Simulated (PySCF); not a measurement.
Gas-phase reaction: 2 N2H2 + 3 C4H10 (isobutane) + 2 H ⇌ 4 (CH3)3N

Energies from PySCF (xtb for GFN2), thermal terms from the rigid-rotor harmonic-oscillator model, ideal gas at 1 bar. † marks an energy on the PBE0/def2-TZVP geometry and frequencies; other levels use their own. 6-31G* has spherical d functions here. Open shells (unrestricted): H (multiplicity 2); the rest are closed-shell singlets. GFN2 has no spin-polarisation term. B3LYP is the form with VWN-RPA correlation.

| level | ΔH°(298 K), kJ |
|---|---|
| B3LYP/6-31G* | -589 |
| B3LYP/def2-TZVP† | -540 |
| BLYP/def2-TZVP† | ___ |
| GFN2-xTB | -990 |
| HF/6-31G* | -445 |
| PBE/def2-SVP | -562 |
| PBE0/def2-TZVP | ___ |
| r2SCAN/def2-TZVP† | ___ |
| ωB97M-V/def2-TZVP† | ___ |

### Question
Complete the blanks.

### Answer

- BLYP/def2-TZVP†, ΔH°(298 K), kJ: -504
- PBE0/def2-TZVP, ΔH°(298 K), kJ: -550
- r2SCAN/def2-TZVP†, ΔH°(298 K), kJ: -554
- ωB97M-V/def2-TZVP†, ΔH°(298 K), kJ: -544
